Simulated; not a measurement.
A model phase of SnS is hexagonal.

Simulated powder pattern, Cu Kα1, λ = 1.54056 Å (kinematic, ideal powder, no thermal factors, no anomalous dispersion; the 18 strongest lines at most, above 1 %, up to 2θ = 90°):

```
2θ (°)  I/Imax (%)
------  ----------
20.78           92
25.70          100
30.18           45
36.41           84
36.93           39
42.29           14
45.10           23
47.99           72
50.96           19
52.83           13
57.01           11
59.29           21
65.52           14
65.86           13
73.81           19
74.78           17
76.14           11
85.20           13
```

### Question
Index the lines and give the lattice centring and cell parameters.

### Answer
Centring P, a = 4.931 Å, b = 4.931 Å, c = 5.917 Å, α = 90.00°, β = 90.00°, γ = 120.00°. Lines: 20.78° (1 0 -1 0), 25.70° (1 0 -1 1), 30.18° (0002), 36.41° (1 1 -2 0), 36.93° (1 0 -1 2), 42.29° (2 0 -2 0), 45.10° (2 0 -2 1), 47.99° (1 1 -2 2), 50.96° (1 0 -1 3), 52.83° (2 0 -2 2), 57.01° (2 1 -3 0), 59.29° (2 1 -3 1), 65.52° (3 0 -3 0), 65.86° (2 1 -3 2), 73.81° (3 0 -3 2), 74.78° (1 1 -2 4), 76.14° (2 1 -3 3), 85.20° (2 2 -4 2). The structure behind the pattern has space group P6₃mc (No. 186); the lines alone need not fix it.

Relaxed structure: PBE, not spin-polarised, no dispersion term. The cell is a decorated prototype, which may or may not be a known phase. (spglib and pymatgen; tolerance 0.01 Å.)
